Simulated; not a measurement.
DFT, PBE, plane waves, the program's default PAW files: PbS (from the phase in space group 12, mp-727323), 4 atoms. Basis and mesh were picked for this test and aren't claimed converged.

```
Property                                                   Value
------------------------------  --------------------------------
cell                            4.22, 4.22, 11.22 Å; 94, 94, 90°
task                                                single point
k mesh                                                     6×6×1
hamiltonian.xc                                               pbe
kind of files                                                paw
scf.occupations.method                               fermi_dirac
scf.occupations.width                                    0.05 eV
output.forces                                               true
binding of workers (--pin)                                   off
k-point pools (--kpoint-pools)                                 1
memory maximum (--max-ram)                                  8GiB
accuracy                                        medium (default)
basis.precision                                   auto (default)
basis.xc_grid                                        2 (default)
scf.mixing.algorithm                              auto (default)
scf.mixing.preconditioner                         auto (default)
scf.convergence.dr2_threshold                    1e-07 (default)
scf.lower_state_search                           light (default)
k-points after symmetry                                       13
bands at the start                                            24
electrons                                                     40
plane waves at Γ                                            3837
cutoff (eV)                                                  420
FFT grid                                                30×30×80
symmetry operations                                            4
```

One run each.

All on 4 threads. Base settings, kept where nothing else is said: scf.eigensolver.kind = auto (default), scf.eigensolver.mixed_precision = false (default), scf.eigensolver.cushion = auto (default), scf.eigensolver.full_accuracy = false (default), scf.algorithm = auto (default) (scf.eigensolver.max_subspace_factor, scf.eigensolver.real_solve not set). The settings tried:
- scf.eigensolver.kind = davidson, scf.eigensolver.mixed_precision = true
- scf.eigensolver.real_solve = false
- the base settings
- scf.eigensolver.kind = davidson, scf.eigensolver.cushion = true
- scf.algorithm = direct_min
- scf.eigensolver.kind = davidson, scf.eigensolver.max_subspace_factor = 6
- scf.eigensolver.mixed_precision = true
- scf.eigensolver.full_accuracy = true
- scf.algorithm = density_mixing
- scf.eigensolver.kind = davidson
- scf.eigensolver.kind = davidson, scf.eigensolver.max_subspace_factor = 2

**Question.** Name the extremes by applications of H to a band: fewest, most, and any that don't converge.

**Answer.** Fewest applications of H to a band: the base settings (5635); scf.algorithm = density_mixing (5635). Most among those that reach the base run's result: scf.algorithm = direct_min (15846). All converged.

| setting | applications of H to a band | SCF iterations (all cycles of the run, searches included) | end |
|---|---|---|---|
| the base settings | 5635 | 7 | converged |
| scf.algorithm = density_mixing | 5635 | 7 | converged |
| scf.eigensolver.real_solve = false | 6685 | 8 | converged |
| scf.eigensolver.kind = davidson, scf.eigensolver.mixed_precision = true | 7634 | 7 | converged |
| scf.eigensolver.mixed_precision = true | 7634 | 7 | converged |
| scf.eigensolver.kind = davidson | 7824 | 7 | converged |
| scf.eigensolver.kind = davidson, scf.eigensolver.cushion = true | 8129 | 7 | converged |
| scf.eigensolver.kind = davidson, scf.eigensolver.max_subspace_factor = 6 | 8500 | 8 | converged |
| scf.eigensolver.kind = davidson, scf.eigensolver.max_subspace_factor = 2 | 10843 | 9 | converged |
| scf.eigensolver.full_accuracy = true | 13800 | 7 | converged |
| scf.algorithm = direct_min | 15846 | 6 | converged |

An iteration's cost differs between solvers, so these counts don't give the time.

Keys are those of the program.
